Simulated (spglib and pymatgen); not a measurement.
Space group P6₃/mmc (No. 194); a = b = 4.0148 Å, c = 5.0198 Å, α = β = 90.00°, γ = 120.00°

```json
[
 {"atom": "Fe", "site": "2a", "symmetry": "-3m.", "x": "0.0000", "y": "0.0000", "z": "0.0000"},
 {"atom": "Sb", "site": "2d", "symmetry": "-6m2", "x": "0.6667", "y": "0.3333", "z": "0.2500"}
]
```

Problem. How many optical modes are there at Γ, of which symmetry, and which show in IR and Raman spectra?

Solution. Point group 6/mmm, 4 atoms in the primitive cell, 12 modes. Γ = B1g + E2g + 2A2u + B2u + 2E1u + E2u. Acoustic: A2u + E1u. IR active: A2u + E1u. Raman active: E2g. Silent: B1g + B2u + E2u. (Labels as in phonopy's character tables, standard setting.)

Problem. Which tensor components does the point group allow?

Solution. 
- Point group: 6/mmm
- Centre of inversion: yes
- Chiral (Sohncke) group: no
- Spontaneous polarisation: forbidden
- Dielectric tensor: 2 independent; non-zero ε11, ε22, ε33
- Piezoelectric tensor: all zero
- Elastic tensor: 5 independent; non-zero C11, C12, C13, C22, C23, C33, C44, C55, C66

(Cartesian frame: a along x, b in the xy plane; Voigt indices.)

Coordinates from mp-2619 of the Materials Project (computed, not measured). Analysis: spglib and pymatgen, 0.01 Å.
